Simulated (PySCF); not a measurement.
Precursor series Nb OH-NH2. Isolated molecules, 0 K electronic values unless said otherwise. One relaxed conformer stands for each flexible species; it need not be the lowest.

Quantity: redistribution energy (mixed species minus the weighted end members), in kJ/mol.

A: 4 of 5 OH replaced by NH2: [Nb(OH)(NH2)4]
B: 2 of 5 OH replaced by NH2: [Nb(OH)3(NH2)2]
C: 1 of 5 OH replaced by NH2: [Nb(OH)4(NH2)]
D: 3 of 5 OH replaced by NH2: [Nb(OH)2(NH2)3]

Problem. Order them by redistribution energy (mixed species minus the weighted end members) (lowest first) at the level PBE-D3(BJ)/def2-TZVP // PBE-D3(BJ)/def2-SVP (PySCF).

Solution. B (-13.04 kJ/mol), A (-10.58 kJ/mol), D (-8.66 kJ/mol), C (-7.04 kJ/mol)
